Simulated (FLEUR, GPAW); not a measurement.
A GPAW input for a self-consistent single point of LiMg (P1, 2 atoms in the cell) (DFT LDA (Perdew-Wang 92), plane waves, GPAW PAW datasets LDA (gpaw-data 1.0.1)):

```python
from ase import Atoms
from ase.units import GPa
from gpaw import GPAW

atoms = Atoms(['Li', 'Mg'],
              cell=[[1.545750, 0.892439, 5.081053],
                    [-1.545750, 0.892439, 5.081053],
                    [0.000000, -1.784878, 5.081053]],
              positions=[[-0.032937, -0.054728, -0.050109],
                         [0.032937, 0.054728, 7.671689]],
              pbc=True)

calc = GPAW(mode={'name': 'pw', 'ecut': 850},
            xc='LDA',
            kpts=(9, 9, 9),
            occupations={'name': 'methfessel-paxton', 'width': 0.1, 'order': 0},
            nbands=-6,
            convergence={'density': 1e-05},
            symmetry={'symmorphic': False, 'tolerance': 0.0005},
            maxiter=100,
            txt='-')

atoms.calc = calc

energy = atoms.get_potential_energy()
print('Energy (eV):', round(energy, 6))
forces = atoms.get_forces()
print('Forces (eV/Ang):')
print(forces.round(5))
stress = atoms.get_stress()
print('Stress (GPa, Voigt):', (stress / GPa).round(4))
```

Q: Give the FLEUR input for the same structure, mesh, smearing and functional.

A: This is the input that was run; spellings and numerical settings could be chosen otherwise.

Input of the input generator:

```
scf LiMg
&input film=f /
1.5457498453 0.8924390893 5.0810530000
-1.5457498453 0.8924390893 5.0810530000
-0.0000000000 -1.7848781786 5.0810530000
1.8897261246
1.0 1.0 1.0

2
3 -0.0241620000 -0.0028540000 0.0171540000
12 0.5241620000 0.5028540000 0.4828460000

&comp jspins=1 /
&exco xctyp='vwn' /
&kpt div1=9 div2=9 div3=9 /
&end /
```

```xml
<?xml version="1.0" encoding="UTF-8" standalone="no"?>
<fleurInput fleurInputVersion="0.39">
   <comment>
      scf LiMg                                                                                            
   </comment>
   <calculationSetup>
      <cutoffs Kmax="4.2" Gmax="12.6" GmaxXC="12.6" numbands="0"/>
      <scfLoop itmax="60" minDistance="0.00001" maxIterBroyd="15" imix="Anderson" alpha="0.05" precondParam="0.0" spinf="2.0"/>
      <coreElectrons ctail="T" frcor="F" kcrel="0" coretail_lmax="0"/>
      <xcFunctional name="vwn" relativisticCorrections="F"/>
      <magnetism jspins="1"/>
      <soc l_soc="F" theta="0.0" phi="0.0" spav="F"/>
      <expertModes spex="0" secvar="F"/>
      <geometryOptimization l_f="T" forcealpha="1.0" forcemix="BFGS" epsdisp="0.00001" epsforce="0.00001"/>
      <ldaU l_linMix="F" mixParam="0.05" spinf="1.0"/>
   </calculationSetup>
   <cell>
      <bzIntegration valenceElectrons="11.0" mode="gauss" fermiSmearingEnergy="0.00367493">
         <kPointListSelection listName="default-1"/>
         <!-- k-points included here -->
         <xi:include xmlns:xi="http://www.w3.org/2001/XInclude" href="kpts.xml"> </xi:include>
      </bzIntegration>
      <!-- symmetry operations included here -->
      <xi:include xmlns:xi="http://www.w3.org/2001/XInclude" href="sym.xml"> </xi:include>
      <bulkLattice scale="1.0">
         <bravaisMatrix>
            <row-1>    2.9210438647598185     1.6864654616644423     9.6017985945772022</row-1>
            <row-2>   -2.9210438647598185     1.6864654616644423     9.6017985945772022</row-2>
            <row-3>    0.0000000000000000    -3.3729309233288847     9.6017985945772022</row-3>
         </bravaisMatrix>
      </bulkLattice>
   </cell>
   <atomSpecies>
      <species name="Lithium (Li)" element="Li" atomicNumber="3">
         <mtSphere radius="2.42" gridPoints="837" logIncrement="0.012"/>
         <atomicCutoffs lmax="10" lnonsphr="8"/>
         <electronConfig flipSpins="F">
            <coreConfig>(1s1/2)</coreConfig>
            <valenceConfig>(2s1/2)</valenceConfig>
            <stateOccupation state="(2s1/2)" spinUp="0.5" spinDown="0.5"/>
         </electronConfig>
         <energyParameters s="2" p="2" d="3" f="4"/>
      </species>
      <species name="Magnesium (Mg)" element="Mg" atomicNumber="12">
         <mtSphere radius="2.68" gridPoints="925" logIncrement="0.013"/>
         <atomicCutoffs lmax="10" lnonsphr="8"/>
         <electronConfig flipSpins="F">
            <coreConfig>(1s1/2)</coreConfig>
            <valenceConfig>(2s1/2) (2p1/2) (2p3/2) (3s1/2)</valenceConfig>
         </electronConfig>
         <energyParameters s="3" p="3" d="3" f="4"/>
         <lo type="SCLO" l="0" n="2" eDeriv="0"/>
         <lo type="SCLO" l="1" n="2" eDeriv="0"/>
      </species>
   </atomSpecies>
   <atomGroups>
      <atomGroup species="Lithium (Li)">
         <relPos label="                   1">-.0241620000 -.0028540000 .0171540000</relPos>
         <force calculate="T" relaxXYZ="TTT"/>
      </atomGroup>
      <atomGroup species="Magnesium (Mg)">
         <relPos label="                   2">-.4758380000 -.4971460000 .4828460000</relPos>
         <force calculate="T" relaxXYZ="TTT"/>
      </atomGroup>
   </atomGroups>
   <output dos="F" band="F" slice="F">
      <checks vchk="F" cdinf="F"/>
      <bandDOS minEnergy="-.5*Htr" maxEnergy="0.5*Htr" sigma="0.015" storeEVData="T"/>
      <vacuumDOS vacdos="F" integ="F" star="F" nstars="0" locx1="0.0" locy1="0.0" locx2="0.0" locy2="0.0" nstm="0" tworkf="0.0"/>
      <unfoldingBand unfoldBand="F" supercellX="1" supercellY="1" supercellZ="1"/>
      <plotting iplot="0" polar="F">
         <plot TwoD="T" vec1="  1.0  0.0  0.0" vec2="  0.0  1.0  0.0" vec3="  0.0  0.0  1.0" zero="  0.0  0.0  0.0" file="plot"/>
      </plotting>
      <chargeDensitySlicing numkpt="0" minEigenval="0.0" maxEigenval="0.0" nnne="0" pallst="F"/>
      <specialOutput eonly="F"/>
      <magneticCircularDichroism mcd="F" energyLo="-10.0" energyUp="0.0"/>
   </output>
  <!-- We include the file relax.xml here to enable relaxations (see documentation) -->
  <xi:include xmlns:xi="http://www.w3.org/2001/XInclude" href="relax.xml"> <xi:fallback/> </xi:include>
</fleurInput>
```

Basis settings and potentials, where a program has them, do not carry over. This input uses DFT, LDA (Vosko-Wilk-Nusair), all-electron FLAPW (FLEUR), scalar-relativistic valence. LDA parametrisations can differ slightly between programs.

The starting cell comes from a database of computed structures (which also holds hypothetical and non-ambient phases and stackings), without a prior relaxation at this level. Its atoms were displaced at random from the sites of space group no. 166.
